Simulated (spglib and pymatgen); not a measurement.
Space group P6/mmm (No. 191); a = b = 5.061 Å, c = 3.397 Å, α = β = 90.00°, γ = 120.00°

```json
[
 {"atom": "Ce", "site": "1a", "symmetry": "6/mmm", "x": "0.0000", "y": "0.0000", "z": "0.0000"},
 {"atom": "Hg", "site": "2d", "symmetry": "-6m2", "x": "0.3333", "y": "0.6667", "z": "0.5000"}
]
```

**Question.** List the spots of the zero-order Laue zone for the beam along [111].

**Answer.** one of each Friedel pair, out to 0.99 1/Å (kinematic intensities, thin crystal, no double diffraction; above 0.5 % of the strongest):

```csv
hkl,g (1/Å),d (Å),I (%)
1 -1 0,0.228,4.383,1.3
1 0 -1,0.372,2.685,100
0 1 -1,0.372,2.685,100
2 -1 -1,0.493,2.029,19
1 -2 1,0.493,2.029,19
3 -2 -1,0.672,1.489,36
2 -3 1,0.672,1.489,36
3 -3 0,0.685,1.461,81
1 1 -2,0.709,1.410,76
4 -3 -1,0.874,1.144,20
3 -4 1,0.874,1.144,20
4 -2 -2,0.986,1.015,36
2 -4 2,0.986,1.015,36
```

The structure is the DFT-relaxed one (GGA, GGA+U or r2SCAN) of Materials Project entry mp-30506. By spglib and pymatgen, symprec 0.01 Å.
